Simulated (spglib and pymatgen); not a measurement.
This cell was written in a non-standard basis with a shifted origin.

```cif
data_Au4Ho4Sn4
_chemical_formula_sum 'Au4 Ho4 Sn4'
_space_group_name_H-M_alt 'P 1'
_space_group_IT_number 1
_cell_length_a 8.70489
_cell_length_b 8.70489
_cell_length_c 7.96637
_cell_angle_alpha 62.769
_cell_angle_beta 117.231
_cell_angle_gamma 149.363
loop_
_space_group_symop_operation_xyz
  'x, y, z'
loop_
_atom_site_label
_atom_site_type_symbol
_atom_site_fract_x
_atom_site_fract_y
_atom_site_fract_z
_atom_site_occupancy
Au1 Au 0.57760 0.54842 0.15819 1
Au2 Au 0.32760 0.79842 0.24152 1
Au3 Au 0.07760 0.04842 0.65819 1
Au4 Au 0.82760 0.29842 0.74152 1
Ho1 Ho 0.91015 0.21587 0.15741 1
Ho2 Ho 0.16015 0.96587 0.40741 1
Ho3 Ho 0.41015 0.71587 0.65741 1
Ho4 Ho 0.66015 0.46587 0.90741 1
Sn1 Sn 0.77412 0.35190 0.35471 1
Sn2 Sn 0.27412 0.85190 0.85471 1
Sn3 Sn 0.52412 0.60190 0.43804 1
Sn4 Sn 0.02412 0.10190 0.93804 1
```

Task: Determine the space group and list the independent atoms.

Result: Hexagonal, point group 6mm, Pearson symbol hP6; the primitive cell holds 6 atoms. Sites, in one of the equivalent choices of origin:

Space group P6₃mc (No. 186); a = b = 4.5994 Å, c = 7.3906 Å, α = β = 90.00°, γ = 120.00°

| atom | site | symmetry | x | y | z |
|---|---|---|---|---|---|
| Ho | 2a | 3m. | 0.0000 | 0.0000 | 0.2478 |
| Sn | 2b | 3m. | 0.3333 | 0.6667 | 0.4757 |
| Au | 2b | 3m. | 0.3333 | 0.6667 | 0.0827 |

Coordinates from mp-568814 of the Materials Project (computed, not measured). By spglib and pymatgen, symprec 0.01 Å.
